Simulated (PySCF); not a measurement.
Gas-phase reaction: BF₃.NH₃ + N₂ + BF = 2 BF₂ + 3 NH

Energies from PySCF (xtb for GFN2), thermal terms from the rigid-rotor harmonic-oscillator model, ideal gas at 1 bar. † marks an energy on the PBE0/def2-TZVP geometry and frequencies; other levels use their own. 6-31G* has spherical d functions here. Open shells (unrestricted): BF₂ (multiplicity 2), NH (multiplicity 3); the rest are closed-shell singlets. GFN2 has no spin-polarisation term. B3LYP is the form with VWN-RPA correlation. Adducts (BF₃.NH₃) have no counterpoise correction, and HF, PBE, BLYP, B3LYP and PBE0 lack dispersion. BF₃.NH₃: computed as isolated molecules; such fragments, hydroxides, amides, oligomers or adducts are transient or little studied in the gas. The harmonic model lacks anharmonicity and excited electronic states, which grow with temperature; levels with a mode under 35 cm⁻¹ are left out. Internal rotation in BF₃.NH₃ is treated as a harmonic vibration of one conformer, which makes the entropy rough.

```csv
level,"ΔE electronic, kJ","ΔH°(298 K), kJ","ΔS°(298 K), J/K","ΔG°(1800 K), kJ"
B3LYP/6-31G*,1414,1361,343,740
GFN2-xTB,1854,1808,334,1210
PBE/def2-TZVP†,1460,1408,344,786
r2SCAN/def2-TZVP†,1381,1329,344,707
ωB97X-V/def2-TZVP†,1487,1435,344,813
```
ΔH° is lowest at r2SCAN/def2-TZVP† and highest at GFN2-xTB. No reference value is set beside these.
